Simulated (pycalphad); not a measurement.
CALPHAD calculation (pycalphad, COST 507 light-alloy database (1999)), 1 atm. These are 1990s assessments: newer ones move some temperatures and phases. Phase fractions are per mole of atoms. Kinetics are ignored, which matters at the lower temperatures.

Q: Give the equilibrium state of Cu-22.15Y (wt.%) at 500 K.

A: 
```
T = 500.00 K, P = 101325 Pa, N = 1 mol of atoms
G = -33493 J/mol, H = -9942 J/mol, S = 47.10 J/(mol K)  (SER reference)
chemical potentials (J/mol): Cu -18815, Y -105667
phase             fraction      x(Cu)       x(Y)
CU6Y                0.6919     0.8448     0.1552
CU4Y                0.3081     0.8000     0.2000
```

Q: Give the equilibrium state of Cu-22.15Y (wt.%) at 1200 K.

A: 
```
T = 1200.00 K, P = 101325 Pa, N = 1 mol of atoms
G = -76220 J/mol, H = 16599 J/mol, S = 77.35 J/(mol K)  (SER reference)
chemical potentials (J/mol): Cu -62232, Y -145004
phase             fraction      x(Cu)       x(Y)
LIQUID              0.5407     0.8573     0.1427
CU4Y                0.4593     0.8000     0.2000
```

Database names, with the compositions (at.%) that they take in these runs: CU4Y: Cu 80 Y 20; CU6Y: Cu 84 Y 15.
